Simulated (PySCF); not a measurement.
Gas-phase reaction: H3SiCCH + 3 C3H6 (cyclic) = (CH3)3SiH + 4 C2H3 (vinyl)

Method: PySCF energies (xtb for GFN2) plus ideal-gas RRHO corrections (1 bar). † marks an energy on the PBE0/def2-TZVP geometry and frequencies; other levels use their own. Open shells (unrestricted): C2H3 (vinyl) (multiplicity 2); the rest are closed-shell singlets. GFN2 has no spin-polarisation term. B3LYP is the form with VWN-RPA correlation. The harmonic model lacks anharmonicity and excited electronic states, which grow with temperature; levels with a mode under 35 cm⁻¹ are left out. Internal rotation in (CH3)3SiH is treated as a harmonic vibration of one conformer, which makes the entropy rough.

ΔH° and ΔS° at 298 K: B3LYP/def2-TZVP† 583 kJ, 287 J/K; GFN2-xTB 1083 kJ, 296 J/K; M06-2X/def2-TZVP† 678 kJ, 287 J/K; PBE/def2-SVP 675 kJ, 289 J/K; PBE0/def2-SVP† 681 kJ, 287 J/K.

Q: With the heat capacities included, give log10 K (1 bar) at 500, 800, 1200, 1600, 2000 K from B3LYP/def2-TZVP†, GFN2-xTB, M06-2X/def2-TZVP†, PBE/def2-SVP, PBE0/def2-SVP†.

A: 
```tsv
T (K)	B3LYP/def2-TZVP†	GFN2-xTB	M06-2X/def2-TZVP†	PBE/def2-SVP	PBE0/def2-SVP†
500	-45.6	-97.4	-55.5	-55.1	-55.8
800	-22.4	-54.5	-28.5	-28.3	-28.8
1200	-9.4	-30.7	-13.5	-13.3	-13.7
1600	-2.9	-18.8	-6.0	-5.9	-6.1
2000	0.9	-11.7	-1.6	-1.5	-1.7
```
